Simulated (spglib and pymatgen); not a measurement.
Ta3Be2 in P4/mbm

Space group P4/mbm (No. 127); a = b = 6.5111 Å, c = 3.3287 Å, α = β = γ = 90.00°

```csv
atom,site,symmetry,x,y,z
Ta,2a,4/m..,0.0000,0.0000,0.0000
Ta,4h,m.2m,0.3211,0.1789,0.5000
Be,4g,m.2m,0.1134,0.3866,0.0000
```

Task: Expand the sites to the full conventional cell.

Result: 10 atoms, in fractional coordinates:

```tsv
atom	x	y	z
Ta	0.0000	0.0000	0.0000
Ta	0.5000	0.5000	0.0000
Ta	0.1789	0.6789	0.5000
Ta	0.3211	0.1789	0.5000
Ta	0.6789	0.8211	0.5000
Ta	0.8211	0.3211	0.5000
Be	0.1134	0.3866	0.0000
Be	0.3866	0.8866	0.0000
Be	0.6134	0.1134	0.0000
Be	0.8866	0.6134	0.0000
```

Coordinates from mp-1078957 of the Materials Project (computed, not measured). (spglib and pymatgen; tolerance 0.01 Å.)
